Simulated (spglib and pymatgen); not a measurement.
# NaLaMgTeO$_{6}$ in Cm

```cif
data_La2Mg2Na2O12Te2
_chemical_formula_sum 'Na2 La2 Mg2 Te2 O12'
_space_group_name_H-M_alt 'Cm'
_space_group_IT_number 8
_space_group_name_Hall 'C -2y'
_cell_length_a 9.69014
_cell_length_b 5.59581
_cell_length_c 5.61901
_cell_angle_alpha 90.000
_cell_angle_beta 125.345
_cell_angle_gamma 90.000
loop_
_atom_site_label
_atom_site_type_symbol
_atom_site_symmetry_multiplicity
_atom_site_Wyckoff_symbol
_atom_site_fract_x
_atom_site_fract_y
_atom_site_fract_z
_atom_site_occupancy
Na1 Na 2 a 0.24830 0.00000 0.74030 1
La1 La 2 a 0.24900 0.50000 0.26010 1
Mg1 Mg 2 a 0.00080 0.00000 0.00260 1
Te1 Te 2 a 0.49910 0.00000 0.49920 1
O1 O 4 b 0.04370 0.26000 0.30140 1
O2 O 4 b 0.45800 0.24660 0.69460 1
O3 O 2 a 0.26020 0.00000 0.18370 1
O4 O 2 a 0.23920 0.50000 0.82230 1
```

Question: Do the factor-group analysis of the Γ-point phonons.

Answer: Point group m, 10 atoms in the primitive cell, 30 modes. Γ = 18A' + 12A''. Acoustic: 2A' + A''. IR active: 16A' + 11A''. Raman active: 16A' + 11A''. Silent: none. (Labels as in phonopy's character tables, standard setting.)

The structure is the DFT-relaxed one (GGA, GGA+U or r2SCAN) of Materials Project entry mp-1220776. Analysis: spglib and pymatgen, 0.01 Å.
